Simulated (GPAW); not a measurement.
# Li/Al(111): work function by functional and basis, part 2 of 2

Wanted: work functions and dipole of Li/Al(111), with the cost of each level.

GPAW 26.7.0; GPAW, PAW setups; slab in vacuum, relaxation (the session's first sound run).

So far, upper work function (eV): step 2 (relaxing the atoms, PBE, GPAW) 3.70; step 4 (self-consistent run: xc = "vdW-DF2", GPAW, PAW setups, GPAW) 3.83; step 5 (self-consistent run: xc = "LDA") 3.80; step 6 (OptPBE vdW: xc = "optPBE-vdW", GPAW, PAW setups, GPAW) 3.80; step 7 (self-consistent run: xc = "RPBE") 3.65.

### 8. Self-consistent run: xc = "revPBE"

The same geometry under revPBE, to see how far the functional moves the levels against the vacuum.

Input file run.py:

```python
import json
import numpy as np
from ase import Atoms
from gpaw import GPAW, PW

slab = Atoms(
    ['Al', 'Al', 'Al', 'Al', 'Li'],
    positions=[
        [0.00000, 0.00000, 8.00000],
        [1.43189, 0.82670, 10.33827],
        [2.86378, 1.65341, 12.65544],
        [0.00000, 0.00000, 15.00169],
        [1.43189, 0.82670, 17.26318]],
    cell=[[2.86378, 0.0, 0.0], [1.43189, 2.48011, 0.0], [0.0, 0.0, 25.04011]],
    pbc=[True, True, False])

slab.calc = GPAW(mode=PW(400), xc='revPBE', kpts={'size': (13, 13, 1), 'gamma': True},
                 occupations={'name': 'fermi-dirac', 'width': 0.1}, nbands='300%',
                 convergence={'density': 1e-05}, maxiter=200,
                 poissonsolver={'dipolelayer': 'xy'},
                 symmetry={'tolerance': 1e-3}, txt='slab.txt')
result = {}
energy = slab.get_potential_energy()
fermi = slab.calc.get_fermi_level()
v = slab.calc.get_electrostatic_potential().mean((0, 1)) - fermi
n = slab.calc.get_pseudo_density().mean((0, 1))
L = slab.cell[2, 2]
z = np.arange(len(v)) * L / len(v)
low, high = slab.positions[:, 2].min(), slab.positions[:, 2].max()
below, above = np.interp([low - 5.8, high + 5.8], z, v)
slopes = [np.interp(x, z, np.gradient(v, z)) for x in (low - 5.8, high + 5.8)]
eps = np.array([[slab.calc.get_eigenvalues(k, s) for k in range(len(slab.calc.get_ibz_k_points()))]
                for s in range(slab.calc.get_number_of_spins())]) - fermi
top, bottom = eps[eps < 0].max(), eps[eps > 0].min()
dipole = slab.get_dipole_moment()[2]
print(f'energy {energy:.4f} eV, Fermi level {fermi:.4f} eV, dipole {dipole:.5f} e A')
print(f'potential 5.8 A off the faces, from the Fermi level: lower {below:.4f} eV, upper {above:.4f} eV')
print(f'slope of the potential there: lower {slopes[0]:.5f}, upper {slopes[1]:.5f} eV/A')
print(f'nearest levels on the mesh: {top:.4f} and {bottom:.4f} eV')
print('magnetic moment', round(slab.get_magnetic_moment(), 3))
result.update(energy=energy, fermi=fermi, dipole=dipole, below=below, above=above, slopes=slopes, edges=[top, bottom],
              z=z.tolist(), v=v.tolist(), n=n.tolist(), positions=slab.positions.tolist(),
              forces=slab.get_forces(apply_constraint=False).tolist(), moments=slab.get_magnetic_moments().tolist())
json.dump(result, open('result.json', 'w'))
```

On the command line:

```sh
$ OMP_NUM_THREADS=1 OPENBLAS_NUM_THREADS=1 python run.py
```

The log of the run:

```text
energy -15.3031 eV, Fermi level 0.8089 eV, dipole 0.01370 e A
potential 5.8 A off the faces, from the Fermi level: lower 3.9963 eV, upper 3.6470 eV
slope of the potential there: lower -0.00013, upper 0.00043 eV/A
nearest levels on the mesh: -0.0001 and 0.1098 eV
magnetic moment 0.0
```

The job ended after 33 s (1 thread of Arm Neoverse V2, shared host; peak memory 0.19 GiB).

Numbers from this step:

```yaml
dipole_along_the_normal: 0.01370 e·Å
levels_nearest_the_fermi_level_on_the_mesh: -1.12e-4, 0.1098 eV from the Fermi level
upper_work_function: 3.647 eV
```

The upper face's work function is 3.647 eV, against 3.701 eV in the first plane-wave PBE run at this geometry.

### 9. Real-space grid: mode = "fd"

A real-space grid is a second complete basis, so it checks the plane-wave result.

run.py: that of step 8 with these lines changed.

```diff
@@ -3,3 +3,3 @@
 from ase import Atoms
-from gpaw import GPAW, PW
+from gpaw import GPAW
 
@@ -16,3 +16,3 @@
 
-slab.calc = GPAW(mode=PW(400), xc='revPBE', kpts={'size': (13, 13, 1), 'gamma': True},
+slab.calc = GPAW(mode='fd', h=0.18, xc='PBE', kpts={'size': (13, 13, 1), 'gamma': True},
                  occupations={'name': 'fermi-dirac', 'width': 0.1}, nbands='300%',
```

The log of the run:

```text
energy -16.2675 eV, Fermi level -3.8855 eV, dipole 0.01450 e A
potential 5.8 A off the faces, from the Fermi level: lower 4.0702 eV, upper 3.7007 eV
slope of the potential there: lower -0.00008, upper 0.00030 eV/A
nearest levels on the mesh: -0.0180 and 0.0050 eV
magnetic moment 0.0
```

Wall time 81 s (1 thread); peak memory 0.36 GiB.

Numbers from this step:

| Item | Value |
| --- | --- |
| dipole along the normal | 0.01450 e·Å |
| levels nearest the Fermi level on the mesh | -0.01799, 0.005034 eV from the Fermi level |
| upper work function | 3.701 eV |
| lower work function | 4.070 eV |

The upper face's work function is 3.701 eV, against 3.701 eV in the first plane-wave PBE run at this geometry.

### 10. Atomic orbitals: mode = "lcao"

Atom-centred orbitals end a few angstrom from the surface, which tests how much the density's tail matters.

run.py: that of step 9 with these lines changed.

```diff
@@ -16,4 +16,4 @@
 
-slab.calc = GPAW(mode='fd', h=0.18, xc='PBE', kpts={'size': (13, 13, 1), 'gamma': True},
-                 occupations={'name': 'fermi-dirac', 'width': 0.1}, nbands='300%',
+slab.calc = GPAW(mode='lcao', basis='dzp', h=0.18, xc='PBE', kpts={'size': (13, 13, 1), 'gamma': True},
+                 occupations={'name': 'fermi-dirac', 'width': 0.1}, nbands='120%',
                  convergence={'density': 1e-05}, maxiter=200,
```

The log of the run:

```text
energy -15.8871 eV, Fermi level -3.7386 eV, dipole 0.02061 e A
potential 5.8 A off the faces, from the Fermi level: lower 4.0011 eV, upper 3.4761 eV
slope of the potential there: lower -0.00000, upper -0.00000 eV/A
nearest levels on the mesh: -0.0142 and 0.1082 eV
magnetic moment 0.0
```

The job ended after 4.2 min (1 thread; peak memory 0.24 GiB).

This step gave:

```yaml
dipole_along_the_normal: 0.02061 e·Å
levels_nearest_the_fermi_level_on_the_mesh: -0.01424, 0.1082 eV from the Fermi level
upper_work_function: 3.476 eV
lower_work_function: 4.001 eV
```

The electrostatic potential energy of an electron (without an applied field's), less the Fermi level, planar mean oscillates, so the rows of the table below give means over windows of 2.33 Å about each position, cut where the curve ends. Its maxima inside the range that stand out by 2 % of the span (Å: eV): 9.2: -0.584, 11.5: -0.669, 13.9: -0.517, 16.3: 0.621. Its minima: 8.0: -15.9, 10.4: -16.0, 12.7: -16.0, 15.0: -16.0, 17.3: -4.37.

Table of electrostatic potential energy of an electron (without an applied field's), less the Fermi level, planar mean by z; means over each step:

```tsv
z (Å)	electrostatic potential energy of an electron (without an applied field's), less the Fermi level, planar mean (eV)
1.17	4.00
3.50	4.00
5.83	3.33
8.16	-7.11
10.48	-7.23
12.82	-7.20
15.14	-6.99
17.48	-1.12
19.80	3.26
22.13	3.48
24.46	3.48
```

The upper face's work function is 3.476 eV, against 3.701 eV in the first plane-wave PBE run at this geometry.

### 11. Cost and result by level

Times are for 1 thread of Arm Neoverse V2, shared host. The series side by side:

```tsv
no.	run	upper work function (eV)	lower work function (eV)	time	memory (GiB)
1	pw	3.701	4.070	34 s	0.19
2	vdW DF2	3.826	4.236	64 s	0.32
3	LDA	3.795	4.238	33 s	0.19
4	optPBE vdW	3.799	4.197	48 s	0.32
5	RPBE	3.650	3.996	34 s	0.19
6	revPBE	3.647	3.996	33 s	0.19
7	fd	3.701	4.070	81 s	0.36
8	lcao	3.476	4.001	4.2 min	0.24
```

### 12. Side by side

Results and costs are gathered.

This step: comparison of work functions, dipole and cost (GPAW 26.7.0).

Ladder, by row:

```tsv
step	code	work function, upper (eV)	work function, lower (eV)	dipole (e Å)	wall time (s)	peak memory (GiB)	threads
pw	GPAW	3.701	4.07	0.01449	34.13	0.19	1
vdW-DF2	GPAW	3.826	4.236	0.01609	63.85	0.32	1
LDA	GPAW	3.795	4.238	0.01736	32.69	0.19	1
optPBE-vdW	GPAW	3.799	4.197	0.01561	47.92	0.32	1
RPBE	GPAW	3.65	3.996	0.01357	33.73	0.19	1
revPBE	GPAW	3.647	3.996	0.0137	32.77	0.19	1
fd	GPAW	3.701	4.07	0.0145	80.69	0.36	1
lcao	GPAW	3.476	4.001	0.02061	252.6	0.24	1
```

### 13. A changed run

One more run, with changed settings.

This step: GPAW, PAW setups; slab in vacuum (GPAW 26.7.0).

run.py: that of step 10 with these lines changed.

```diff
@@ -3,3 +3,3 @@
 from ase import Atoms
-from gpaw import GPAW
+from gpaw import GPAW, PW
 
@@ -14,7 +14,7 @@
     cell=[[2.86378, 0.0, 0.0], [1.43189, 2.48011, 0.0], [0.0, 0.0, 25.04011]],
-    pbc=[True, True, False])
+    pbc=[True, True, True])
 
-slab.calc = GPAW(mode='lcao', basis='dzp', h=0.18, xc='PBE', kpts={'size': (13, 13, 1), 'gamma': True},
-                 occupations={'name': 'fermi-dirac', 'width': 0.1}, nbands='120%',
-                 convergence={'density': 1e-05}, maxiter=200,
+slab.calc = GPAW(mode=PW(400), xc='PBE', kpts={'size': (13, 13, 1), 'gamma': True},
+                 occupations={'name': 'fermi-dirac', 'width': 0.1}, nbands='300%',
+                 convergence={'density': 1e-05}, maxiter=50,
                  poissonsolver={'dipolelayer': 'xy'},
```

The log of the run:

```text
AssertionError
```

Elapsed: 0.72 s, on 1 thread; peak memory 0.13 GiB.

The run ended with an error.

The fault put into the input: a dipole layer in a cell that repeats along the normal (pbc_z = true).

### 14. What came out

| Quantity | Value |
| --- | --- |
| work function, upper and lower face | 3.701 and 4.070 eV |
| dipole along the normal | 0.0145 e Å |

In words: With plane waves and PBE the work function is 3.70 eV on the upper face and 4.07 eV on the lower. The two faces differ by 0.37 eV, the step that the slab's dipole makes (e p/(ε0 A) gives 0.37 eV), so the dipole layer is needed. Over the sound runs of the table the upper face's work function spans 3.476 (lcao) to 3.826 eV (vdW-DF2). Atomic orbitals miss the plane-wave value by -0.22 eV, since they describe the tail of the density in the vacuum poorly. The cell of 7.10 Å² holds one Li, started on one chosen site; other sites and coverages weren't tried. The in-plane lattice was kept as typed, which isn't the functional's own and leaves some strain; spin-orbit coupling and temperature are left out.

[Logs are printed without paths, hosts, clocks, repeated set-up lines and the standing remarks that a program may print on its own settings, such as how far it seeks lower states.]

[Hosts, paths, dates, database ids (printed as entryN), source tags and the programs' standing remarks are cut or masked in the printed files.]
